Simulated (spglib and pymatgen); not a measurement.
**Cs(PIr)₂ structure problem**

Space group I4/mmm (No. 139); a = b = 3.9510 Å, c = 14.4769 Å, α = β = γ = 90.00°

```json
[
 {"atom": "Cs", "site": "2a", "symmetry": "4/mmm", "x": "0.0000", "y": "0.0000", "z": "0.0000"},
 {"atom": "P", "site": "4e", "symmetry": "4mm", "x": "0.0000", "y": "0.0000", "z": "0.3375"},
 {"atom": "Ir", "site": "4d", "symmetry": "-4m2", "x": "0.0000", "y": "0.5000", "z": "0.2500"}
]
```

Task: List the spots of the zero-order Laue zone for the beam along [110].

Result: one of each Friedel pair, out to 0.72 1/Å (kinematic intensities, thin crystal, no double diffraction; above 0.5 % of the strongest):

```csv
hkl,g (1/Å),d (Å),I (%)
002,0.138,7.238,38
004,0.276,3.619,100
1 -1 0,0.358,2.794,0.6
1 -1 2,0.384,2.606,75
1 -1 -2,0.384,2.606,75
006,0.414,2.413,0.8
1 -1 4,0.452,2.212,20
1 -1 -4,0.452,2.212,20
1 -1 6,0.548,1.826,84
1 -1 -6,0.548,1.826,84
008,0.553,1.810,46
1 -1 8,0.658,1.519,8.3
1 -1 -8,0.658,1.519,8.3
0 0 10,0.691,1.448,11
2 -2 0,0.716,1.397,48
```

The structure is the DFT-relaxed one (GGA, GGA+U or r2SCAN) of Materials Project entry mp-1207365. Worked out with spglib and pymatgen to 0.01 Å.
